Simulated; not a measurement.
Consider interstitial H in Mg2B2O5 (P-1), charge state +1. All values below come from PBE, PAW (plane waves to 420 eV).

The input:

Input for a build of the program from before 0.2:
```yaml
crystal:
  lattice:
    - [9.48993846, 0.02264469, -0.04267788]
    - [-0.43079686, 12.42202466, -0.04328352]
    - [-0.07384467, -2.32847802, 9.01699085]
  atoms:
    - { symbol: Mg, position: [0.0776532, 0.1058331, 0.8548065] }
    - { symbol: Mg, position: [0.0783218, 0.6057535, 0.8547946] }
    - { symbol: Mg, position: [0.4061852, 0.0983914, 0.8338162] }
    - { symbol: Mg, position: [0.4119215, 0.605154, 0.8540436] }
    - { symbol: Mg, position: [0.7432566, 0.1015584, 0.8379966] }
    - { symbol: Mg, position: [0.7455594, 0.6068011, 0.854366] }
    - { symbol: Mg, position: [0.2574168, 0.3932549, 0.1454132] }
    - { symbol: Mg, position: [0.2538496, 0.8932503, 0.1455642] }
    - { symbol: Mg, position: [0.5969754, 0.4050029, 0.1524004] }
    - { symbol: Mg, position: [0.5868138, 0.892612, 0.1458432] }
    - { symbol: Mg, position: [0.9241959, 0.394174, 0.1444158] }
    - { symbol: Mg, position: [0.9214606, 0.8929476, 0.1447821] }
    - { symbol: Mg, position: [0.2426862, 0.1854686, 0.5997299] }
    - { symbol: Mg, position: [0.243481, 0.6842266, 0.6026716] }
    - { symbol: Mg, position: [0.5775576, 0.186949, 0.6009847] }
    - { symbol: Mg, position: [0.5771305, 0.687049, 0.6039925] }
    - { symbol: Mg, position: [0.9117315, 0.1872914, 0.6007894] }
    - { symbol: Mg, position: [0.9114528, 0.6873862, 0.6043932] }
    - { symbol: Mg, position: [0.0900086, 0.3130715, 0.3960853] }
    - { symbol: Mg, position: [0.0878776, 0.8111897, 0.3945712] }
    - { symbol: Mg, position: [0.4211688, 0.3153927, 0.400841] }
    - { symbol: Mg, position: [0.4213483, 0.8125622, 0.3962311] }
    - { symbol: Mg, position: [0.7588176, 0.3172313, 0.4013312] }
    - { symbol: Mg, position: [0.7551604, 0.8144394, 0.397792] }
    - { symbol: B, position: [0.2675203, 0.157611, 0.1412838] }
    - { symbol: B, position: [0.2674369, 0.6578424, 0.1420309] }
    - { symbol: B, position: [0.6019489, 0.1714281, 0.1546452] }
    - { symbol: B, position: [0.6011401, 0.660201, 0.1439703] }
    - { symbol: B, position: [0.932011, 0.1583943, 0.1428767] }
    - { symbol: B, position: [0.9327739, 0.6581125, 0.1433666] }
    - { symbol: B, position: [0.0676416, 0.3404602, 0.8560208] }
    - { symbol: B, position: [0.0664047, 0.8415882, 0.8561806] }
    - { symbol: B, position: [0.4027573, 0.333909, 0.8493024] }
    - { symbol: B, position: [0.3984704, 0.8398069, 0.8555548] }
    - { symbol: B, position: [0.7329263, 0.3388525, 0.8616564] }
    - { symbol: B, position: [0.7316835, 0.8418263, 0.8583889] }
    - { symbol: B, position: [0.280186, 0.4384158, 0.6742086] }
    - { symbol: B, position: [0.2759888, 0.9356663, 0.6649538] }
    - { symbol: B, position: [0.6142337, 0.4405429, 0.671652] }
    - { symbol: B, position: [0.6111949, 0.9403336, 0.6719979] }
    - { symbol: B, position: [0.9476359, 0.440289, 0.6707526] }
    - { symbol: B, position: [0.9474987, 0.93993, 0.6681085] }
    - { symbol: B, position: [0.0524456, 0.0593448, 0.3286273] }
    - { symbol: B, position: [0.0532293, 0.5588655, 0.3301145] }
    - { symbol: B, position: [0.3861589, 0.0595345, 0.3288673] }
    - { symbol: B, position: [0.3869975, 0.5598599, 0.3295723] }
    - { symbol: B, position: [0.7202749, 0.0606392, 0.3265127] }
    - { symbol: B, position: [0.7237263, 0.5636732, 0.3337545] }
    - { symbol: O, position: [0.0925948, 0.4520491, 0.3174208] }
    - { symbol: O, position: [0.0906707, 0.9527296, 0.3179635] }
    - { symbol: O, position: [0.4264124, 0.4527011, 0.3169336] }
    - { symbol: O, position: [0.4261269, 0.9532919, 0.3176609] }
    - { symbol: O, position: [0.7590768, 0.4562022, 0.3227806] }
    - { symbol: O, position: [0.753666, 0.9535157, 0.3147939] }
    - { symbol: O, position: [0.2401656, 0.0432823, 0.675064] }
    - { symbol: O, position: [0.2443704, 0.5454305, 0.6846451] }
    - { symbol: O, position: [0.5739765, 0.0483368, 0.6849811] }
    - { symbol: O, position: [0.574977, 0.5469263, 0.6828262] }
    - { symbol: O, position: [0.9072495, 0.0467318, 0.6791953] }
    - { symbol: O, position: [0.9094207, 0.5469256, 0.6820205] }
    - { symbol: O, position: [0.0770915, 0.1514484, 0.4445743] }
    - { symbol: O, position: [0.0769251, 0.6498058, 0.4470222] }
    - { symbol: O, position: [0.4111508, 0.1515584, 0.4445109] }
    - { symbol: O, position: [0.4103472, 0.6505745, 0.4462936] }
    - { symbol: O, position: [0.7426638, 0.151823, 0.4430712] }
    - { symbol: O, position: [0.7448807, 0.6545897, 0.4501736] }
    - { symbol: O, position: [0.2567008, 0.3478254, 0.5559453] }
    - { symbol: O, position: [0.2532976, 0.84468, 0.5496368] }
    - { symbol: O, position: [0.5893737, 0.3487549, 0.5555239] }
    - { symbol: O, position: [0.5879242, 0.8501673, 0.5547897] }
    - { symbol: O, position: [0.9241269, 0.3485377, 0.5539555] }
    - { symbol: O, position: [0.922858, 0.8491133, 0.5518991] }
    - { symbol: O, position: [0.3092071, 0.0675339, 0.1987266] }
    - { symbol: O, position: [0.3123932, 0.5670499, 0.1976305] }
    - { symbol: O, position: [0.6468015, 0.0714489, 0.1920268] }
    - { symbol: O, position: [0.6488529, 0.5717099, 0.2020999] }
    - { symbol: O, position: [0.9741059, 0.0679286, 0.1994777] }
    - { symbol: O, position: [0.9755987, 0.5678039, 0.2006847] }
    - { symbol: O, position: [0.0243137, 0.4310157, 0.8002992] }
    - { symbol: O, position: [0.0245309, 0.9321243, 0.798114] }
    - { symbol: O, position: [0.3554129, 0.4286225, 0.8058566] }
    - { symbol: O, position: [0.3533928, 0.9285226, 0.7954874] }
    - { symbol: O, position: [0.6922541, 0.4320884, 0.8011321] }
    - { symbol: O, position: [0.685976, 0.933236, 0.8039515] }
    - { symbol: O, position: [0.0910268, 0.3607747, 0.0042496] }
    - { symbol: O, position: [0.0870857, 0.8631565, 0.004512] }
    - { symbol: O, position: [0.4308403, 0.3571586, -0.0002598] }
    - { symbol: O, position: [0.4202083, 0.8636799, 0.0038861] }
    - { symbol: O, position: [0.7525387, 0.3621894, 0.0038554] }
    - { symbol: O, position: [0.7532653, 0.862017, 0.0063034] }
    - { symbol: O, position: [0.2599962, 0.1395483, 0.9887532] }
    - { symbol: O, position: [0.2459529, 0.6374857, 0.9940531] }
    - { symbol: O, position: [0.5688763, 0.1502799, 0.9939842] }
    - { symbol: O, position: [0.5789212, 0.6376606, 0.9958466] }
    - { symbol: O, position: [0.9099595, 0.1374101, 0.9940741] }
    - { symbol: O, position: [0.9125083, 0.6374365, 0.9950402] }
    - { symbol: O, position: [0.2545585, 0.2600019, 0.2400807] }
    - { symbol: O, position: [0.2526716, 0.759602, 0.2413065] }
    - { symbol: O, position: [0.5842867, 0.2668043, 0.246185] }
    - { symbol: O, position: [0.5847088, 0.7615035, 0.2429658] }
    - { symbol: O, position: [0.9187956, 0.2608691, 0.2411473] }
    - { symbol: O, position: [0.9178884, 0.7603228, 0.2420136] }
    - { symbol: O, position: [0.0804297, 0.2380246, 0.7571424] }
    - { symbol: O, position: [0.080638, 0.7393111, 0.75802] }
    - { symbol: O, position: [0.4174327, 0.2328549, 0.7593452] }
    - { symbol: O, position: [0.4137739, 0.7379432, 0.7578148] }
    - { symbol: O, position: [0.7470433, 0.2393247, 0.7578197] }
    - { symbol: O, position: [0.7464409, 0.7406829, 0.7583259] }
    - { symbol: H, position: [0.5344357, 0.2291065, 0.9979778] }
  symmetry: { detect: false }
basis:
  ecutwfc: 420
  ecutrho_ratio: 4
  xc_grid: 2
kpoints:
  mp_grid: { grid: [1, 1, 1] }
hamiltonian:
  xc: pbe
  dispersion: none
  pseudopotentials: { kind: paw }
total_charge: 1
scf:
  occupations: { method: fermi_dirac, width: 0.01 }
  n_bands: 360
  lower_state_search: "off"
relax:
  f_tol: 0.025
  max_steps: 70
  adjacent_minimum: "off"
  escape_saddle: false
output:
  forces: true
```

Output (shortened: later set-up and iteration lines, positions, band rows cut):

```
Relaxation: its limit of steps is 70 (relax.max_steps)
WARN dft: RAYON_NUM_THREADS=4 ignored (pool sized by the plan → 4); use --threads N
Pseudopotentials: kind: paw
Pseudopotential: Mg, paw, valence charge 10
Pseudopotential: B, paw, valence charge 3
Pseudopotential: O, paw, valence charge 6
Pseudopotential: H, paw, valence charge 1
Functional definition: PBE
Crystal: 109 atoms, lattice volume = 1062.011 Å³
Basis set: ecut = 420 eV, 20757 PW (Γ), exchange–correlation on 128×180×128 points (8 copies of the dense FFT grid, shifted against one another)
Bands: 360, of which v1, the nominal top of the filled ones, is band 336 counted from 1 (335 counted from 0)
Symmetry: 1 space group operations
k-points: 1
Initial density: superposition of atomic densities (neutral atoms scaled as one to the charged cell's electrons …
Initial wavefunctions: pseudopotential atomic-orbital guess
Eigensolver: davidson (1 slots, one band per worker (no LLC map))
Functional: x = pbe(κ = 0.804, μ = 0.2195149727645171), c = pbe(β = 0.06672455060314922)
SCF iter   1: F=—  HF=-84116.075443 eV  |F-HF|=—  |Δ(HF+E_count)|=         —  Δρ=4.69e-3  dr2=2.18e-1  ethr=1.77e-3  ⟨swp⟩=6.0  Hψ=1509  notcnv=0  defer=8
all-band conjugate gradients solve this SCF's bands
preconditioner: auto → Resta (q_TF=auto, 2.528 Å⁻¹)
SCF iter   2: F=—  HF=-84116.032250 eV  |F-HF|=—  |Δ(HF+E_count)|=   4.32e-2  Δρ=1.76e-3  dr2=4.21e-2  ethr=3.24e-5  ⟨swp⟩=3.0  Hψ=752  notcnv=0  defer=18
SCF iter   3: F=—  HF=-84116.027803 eV  |F-HF|=—  |Δ(HF+E_count)|=   4.45e-3  Δρ=7.71e-4  dr2=1.11e-2  ethr=6.27e-6  ⟨swp⟩=4.0  Hψ=667  notcnv=0  defer=18
SCF iter   4: F=—  HF=-84116.028226 eV  |F-HF|=—  |Δ(HF+E_count)|=   4.22e-4  Δρ=2.29e-4  dr2=6.56e-4  ethr=1.65e-6  ⟨swp⟩=2.0  Hψ=546  notcnv=0  defer=18
SCF iter   5: F=—  HF=-84116.028242 eV  |F-HF|=—  |Δ(HF+E_count)|=   1.59e-5  Δρ=1.21e-4  dr2=1.27e-4  ethr=9.77e-8  ⟨swp⟩=2.0  Hψ=582  notcnv=0  defer=18
SCF iter   6: F=—  HF=-84116.028259 eV  |F-HF|=—  |Δ(HF+E_count)|=   1.71e-5  Δρ=4.24e-5  dr2=1.78e-5  ethr=1.89e-8  ⟨swp⟩=2.0  Hψ=651  notcnv=0  defer=18
SCF iter   7: F=-84116.028264 eV  HF=-84116.028263 eV  |F-HF|=8.05e-7  |Δ(HF+E_count)|=   4.04e-6  Δρ=1.15e-5  dr2=1.43e-6  ethr=2.33e-9  ⟨swp⟩=4.0  Hψ=1219  notcnv=0
SCF 1 converged in 7 iterations: F = -84116.028264 eV  dr2 = 1.43e-6
relax step   1: F+E_penalty+E_count = -84116.02826354 eV  Δ(F+E_penalty+E_count) = +0.000e0 eV  max|allowed force component| = 4.044e0 eV/Å  Δτ_max = 0.0000 Å  (7 SCF iters, dr2 threshold 1.56e-5 eV, accepted)
density extrapolation: transplant  |δρ|_rms = 7.609e-2 e/Å³  SAD shift = 7.801e-2 e/Å³
SCF 2 converged in 5 iterations: F = -84116.522408 eV  dr2 = 3.60e-5
relax step   2: F+E_penalty+E_count = -84116.52240788 eV  Δ(F+E_penalty+E_count) = -4.941e-1 eV  max|allowed force component| = 1.877e0 eV/Å  Δτ_max = 0.0614 Å  (5 SCF iters, dr2 threshold 1.00e-4 eV, accepted)
density extrapolation: transplant  |δρ|_rms = 7.608e-2 e/Å³  SAD shift = 8.665e-2 e/Å³
SCF 3 converged in 5 iterations: F = -84116.720687 eV  dr2 = 7.17e-5
relax step   3: F+E_penalty+E_count = -84116.72068730 eV  Δ(F+E_penalty+E_count) = -1.983e-1 eV  max|allowed force component| = 4.338e-1 eV/Å  Δτ_max = 0.0882 Å  (5 SCF iters, dr2 threshold 1.00e-4 eV, accepted)
density extrapolation: transplant  |δρ|_rms = 7.610e-2 e/Å³  SAD shift = 1.405e-1 e/Å³
SCF 4 converged in 7 iterations: F = -84116.651531 eV  dr2 = 1.95e-6
relax step   4: F+E_penalty+E_count = -84116.65153098 eV  Δ(F+E_penalty+E_count) = +6.916e-2 eV  max|allowed force component| = 6.301e-1 eV/Å  Δτ_max = 0.1398 Å  (7 SCF iters, dr2 threshold 1.18e-5 eV, rejected (line search))
density extrapolation: transplant  |δρ|_rms = 7.611e-2 e/Å³  SAD shift = 1.094e-1 e/Å³
SCF 5 converged in 9 iterations: F = -84116.766236 eV  dr2 = 3.43e-8
relax step   5: F+E_penalty+E_count = -84116.76623616 eV  Δ(F+E_penalty+E_count) = -4.555e-2 eV  max|allowed force component| = 1.298e-1 eV/Å  Δτ_max = 0.0441 Å  (9 SCF iters, accepted)
density extrapolation: transplant  |δρ|_rms = 7.610e-2 e/Å³  SAD shift = 2.820e-2 e/Å³
SCF 6 converged in 6 iterations: F = -84116.769479 eV  dr2 = 7.82e-7
relax step   6: F+E_penalty+E_count = -84116.76947920 eV  Δ(F+E_penalty+E_count) = -3.243e-3 eV  max|allowed force component| = 1.083e-1 eV/Å  Δτ_max = 0.0518 Å  (6 SCF iters, dr2 threshold 1.05e-6 eV, accepted)
density extrapolation: transplant  |δρ|_rms = 7.609e-2 e/Å³  SAD shift = 2.858e-2 e/Å³
SCF 7 converged in 6 iterations: F = -84116.772418 eV  dr2 = 5.36e-7
relax step   7: F+E_penalty+E_count = -84116.77241820 eV  Δ(F+E_penalty+E_count) = -2.939e-3 eV  max|allowed force component| = 5.230e-2 eV/Å  Δτ_max = 0.0371 Å  (6 SCF iters, dr2 threshold 1.05e-6 eV, accepted)
density extrapolation: transplant  |δρ|_rms = 7.610e-2 e/Å³  SAD shift = 8.690e-3 e/Å³
SCF 8 converged in 5 iterations: F = -84116.773473 eV  dr2 = 3.68e-7
relax step   8: F+E_penalty+E_count = -84116.77347267 eV  Δ(F+E_penalty+E_count) = -1.054e-3 eV  max|allowed force component| = 4.696e-2 eV/Å  Δτ_max = 0.0094 Å  (5 SCF iters, dr2 threshold 6.39e-7 eV, accepted)
density extrapolation: transplant  |δρ|_rms = 7.610e-2 e/Å³  SAD shift = 2.023e-3 e/Å³
SCF 9 converged in 5 iterations: F = -84116.773568 eV  dr2 = 8.19e-8
relax step   9: F+E_penalty+E_count = -84116.77356754 eV  Δ(F+E_penalty+E_count) = -9.487e-5 eV  max|allowed force component| = 2.259e-2 eV/Å  Δτ_max = 0.0025 Å  (5 SCF iters, accepted)
SCF converged after 5 iterations
Stability not checked (too_few_readings)
Free energy (F): -84116.773568 eV
Harris-Foulkes:  -84116.773568 eV  (|F-HF|=5.82e-8)
Internal energy: -84116.773568 eV  (E = F + TS)
E sigma→0 (E₀):  -84116.773568 eV
Fermi energy:    7.564107 eV
--- Per-component energies (eV) ---
  E_band       = -9051.612137
  E_kinetic    = 13666.357076
  E_local      = -61059.055561  (includes V_loc(G=0)·N_el)
  E_nonlocal   = 5451.216410
  E_hartree    = 21655.673387
  E_xc         = -5922.176936
  E_vxc        = -7497.499724  (∫ρ·V_xc dr)
  E_paw        = -18429.763061  (= ΣΔE_a)
  E_vpaw       = -2924.125149  (= ΣTr[D̂ρ^β])
  E_aug_tail   = 0.150697  (compensation charges beyond the density's cutoff)
  E_ewald      = -39479.175580
  E_smearing   = -0.000000  (= −TS)
  E_closure    = -0.000000  (closes the sum)
  E_deformation_potential = 14.204894  (in the stress; not in F)
  Σ components = -84116.773568   (vs F -84116.773568, Δ=0.00e0)
  [band-id]    e_kinetic+e_local+e_nonlocal+2·e_hartree+e_vxc+e_vpaw+e_augmentation_tail = -9051.609478   (vs E_band -9051.612137, Δ=2.66e-3)
--- Forces (eV/Å), atoms counted from 1 ---
  atom   1  Mg     0.00217854     0.00052437     0.00112813
  atom   2  Mg     0.00061261    -0.00000656    -0.00034688
  atom   3  Mg    -0.00007301     0.00117183     0.00410200
  atom   4  Mg     0.00001711    -0.00079243     0.00038729
  atom   5  Mg    -0.00050906    -0.00024204    -0.00024213
  atom   6  Mg     0.00037578     0.00111954    -0.00012561
  atom   7  Mg    -0.00421276     0.00131133     0.00411859
  atom   8  Mg    -0.00009345     0.00089750     0.00045072
  atom   9  Mg    -0.00182238     0.00182735     0.00180187
  atom  10  Mg    -0.00106781     0.00177926    -0.00007749
  atom  11  Mg     0.00068387    -0.00012808     0.00003412
  atom  12  Mg     0.00090018     0.00087147    -0.00048956
  atom  13  Mg     0.00041167     0.00032987    -0.00070640
  atom  14  Mg    -0.00048423    -0.00075392     0.00075236
  atom  15  Mg    -0.00242823     0.00077010     0.00095784
  atom  16  Mg    -0.00086166    -0.00068859     0.00007166
  atom  17  Mg     0.00112242     0.00027998    -0.00004758
  atom  18  Mg     0.00072589    -0.00023388     0.00110224
  atom  19  Mg     0.00083286     0.00021226    -0.00073168
  atom  20  Mg     0.00071407    -0.00002179     0.00049575
  atom  21  Mg     0.00033486     0.00025225    -0.00216241
  atom  22  Mg    -0.00185514     0.00025590     0.00042360
  atom  23  Mg    -0.00092209    -0.00103117    -0.00214103
  atom  24  Mg     0.00086399    -0.00001048     0.00004729
  atom  25  B     -0.00274674     0.00245115     0.00077281
  atom  26  B     -0.00164830    -0.00158754    -0.00047674
  atom  27  B     -0.00785964     0.00363107    -0.01193427
  atom  28  B     -0.00272442     0.00065249     0.00076392
  atom  29  B      0.00552282     0.00021845    -0.00266071
  atom  30  B      0.00139719    -0.00118958    -0.00121204
  atom  31  B     -0.00014890    -0.00031516     0.00231993
  atom  32  B      0.00119635     0.00086764     0.00023230
  atom  33  B      0.00100169    -0.00281797     0.00372510
  atom  34  B     -0.00210300     0.00153235     0.00410172
  atom  35  B      0.00060749     0.00116706    -0.00326428
  atom  36  B      0.00284902     0.00082745    -0.00036672
  atom  37  B      0.00261579    -0.00111301     0.00322348
  atom  38  B      0.00113660    -0.00071985    -0.00119646
  atom  39  B     -0.00043079     0.00036943     0.00147671
  atom  40  B     -0.00395716     0.00033315    -0.00273744
  atom  41  B      0.00014722     0.00119133     0.00184414
  atom  42  B      0.00084316    -0.00219884     0.00029258
  atom  43  B     -0.00382542    -0.00061857    -0.00112784
  atom  44  B     -0.00135049     0.00137687    -0.00143919
  atom  45  B      0.00162141     0.00089998    -0.00166984
  atom  46  B      0.00318342    -0.00355685    -0.00124794
  atom  47  B      0.00201603     0.00020471    -0.00267699
  atom  48  B      0.00154737     0.00137401    -0.00030545
  atom  49  O      0.00152475    -0.00165201    -0.00096876
  atom  50  O      0.00092125    -0.00018329    -0.00044900
  atom  51  O      0.00090550    -0.00170835     0.00127238
  atom  52  O     -0.00014913    -0.00152049    -0.00103764
  atom  53  O      0.00065667    -0.00038595     0.00033069
  atom  54  O     -0.00267142     0.00159984     0.00044335
  atom  55  O     -0.00105092     0.00039579     0.00067657
  atom  56  O     -0.00004488     0.00127747    -0.00013902
  atom  57  O      0.00144088    -0.00218693    -0.00283767
  atom  58  O      0.00098041    -0.00041855     0.00011134
  atom  59  O     -0.00097076     0.00213980     0.00021670
  atom  60  O      0.00024344    -0.00058870     0.00042645
  atom  61  O      0.00058207    -0.00058970     0.00125170
  atom  62  O      0.00045457     0.00033832    -0.00076744
  atom  63  O      0.00072616     0.00013367     0.00219334
  atom  64  O      0.00010587     0.00225461    -0.00096805
  atom  65  O     -0.00234336    -0.00076902    -0.00020522
  atom  66  O     -0.00078024    -0.00120602    -0.00205000
  atom  67  O     -0.00074639     0.00076406    -0.00006595
  atom  68  O     -0.00056328     0.00111433     0.00001343
  atom  69  O      0.00114244    -0.00127276    -0.00180739
  atom  70  O      0.00099128     0.00089947     0.00251992
  atom  71  O     -0.00084493    -0.00043530    -0.00047633
  atom  72  O     -0.00013902     0.00075705     0.00065039
  atom  73  O      0.00304466    -0.00155643    -0.00030265
  atom  74  O      0.00003422     0.00183357    -0.00095962
  atom  75  O      0.00198199     0.00383413     0.01080830
  atom  76  O     -0.00125176    -0.00272523     0.00032128
  atom  77  O     -0.00030769     0.00068312     0.00110773
  atom  78  O     -0.00040164     0.00028213     0.00055277
  atom  79  O     -0.00103483     0.00024642    -0.00090545
  atom  80  O     -0.00087497    -0.00014120    -0.00107838
  atom  81  O     -0.00129289     0.00026980    -0.00403823
  atom  82  O     -0.00053349    -0.00038641    -0.00251754
  atom  83  O     -0.00084164    -0.00110081     0.00066983
  atom  84  O      0.00023293     0.00110794     0.00056097
  atom  85  O      0.00039077    -0.00007775    -0.00160522
  atom  86  O      0.00076909    -0.00026016     0.00055260
  atom  87  O      0.00309252    -0.00428406    -0.00146144
  atom  88  O      0.00170934    -0.00064355    -0.00063648
  atom  89  O     -0.00062253    -0.00072763     0.00034559
  atom  90  O     -0.00000796    -0.00144872    -0.00048073
  atom  91  O     -0.00103301    -0.00127233    -0.00097123
  atom  92  O      0.00013705    -0.00000167    -0.00051316
  atom  93  O     -0.00630791     0.02051247    -0.00204953
  atom  94  O     -0.00057255    -0.00010438    -0.00071760
  atom  95  O     -0.00026238    -0.00007926     0.00088014
  atom  96  O     -0.00063370    -0.00041983     0.00059231
  atom  97  O     -0.00043384     0.00100369    -0.00035511
  atom  98  O      0.00096897    -0.00011627     0.00031197
  atom  99  O      0.00154188    -0.00123788     0.00580146
  atom 100  O      0.00092810    -0.00060861     0.00013967
  atom 101  O     -0.00162098     0.00099772     0.00101559
  atom 102  O      0.00031706     0.00004516    -0.00044808
  atom 103  O      0.00007891    -0.00100495    -0.00059944
  atom 104  O     -0.00017906     0.00001254     0.00054183
  atom 105  O      0.00037725     0.00194879    -0.00352494
  atom 106  O      0.00014618    -0.00059550     0.00020843
  atom 107  O      0.00104545    -0.00070895     0.00016746
  atom 108  O     -0.00102160    -0.00006832     0.00048078
  atom 109  H      0.00777722    -0.02258452     0.00458857
  max |Σ_I F_I| component: 5.57e-5 eV/Å
--- Band table ---
  band table: none
--- Relaxed structure (9 steps of the walk, 8 accepted, 0 SCFs on fresh bases) ---
  F+E_penalty+E_count = -84116.77356754 eV   max|allowed force component| = 2.259e-2 eV/Å
```
